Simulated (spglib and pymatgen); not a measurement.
# HfTiB4 in P6/mmm

Space group P6/mmm (No. 191); a = b = 3.0836 Å, c = 6.7056 Å, α = β = 90.00°, γ = 120.00°

| atom | site | symmetry | x | y | z |
|---|---|---|---|---|---|
| Hf | 1a | 6/mmm | 0.0000 | 0.0000 | 0.0000 |
| Ti | 1b | 6/mmm | 0.0000 | 0.0000 | 0.5000 |
| B | 4h | 3m. | 0.3333 | 0.6667 | 0.2622 |

In the conventional cell, repeated periodically, the B atom at (0.3333, 0.6667, 0.2622) of the first cell is replaced by Sc; no atom relaxes.

Which space group has the crystal after this change?

Trigonal, point group 3m (order 6, from 24), Pearson symbol hP6. (No energy is implied.) Sites in one of the equivalent settings:

Space group P3m1 (No. 156); a = b = 3.0836 Å, c = 6.7056 Å, α = β = 90.00°, γ = 120.00°

```csv
atom,site,symmetry,x,y,z
Hf,1a,3m.,0.0000,0.0000,0.0000
Ti,1a,3m.,0.0000,0.0000,0.5000
B,1b,3m.,0.3333,0.6667,0.7377
B,1c,3m.,0.6667,0.3333,0.2622
B,1c,3m.,0.6667,0.3333,0.7377
Sc,1b,3m.,0.3333,0.6667,0.2622
```

Structure: Materials Project mp-1224263, relaxed with DFT. Analysis: spglib and pymatgen, 0.01 Å.
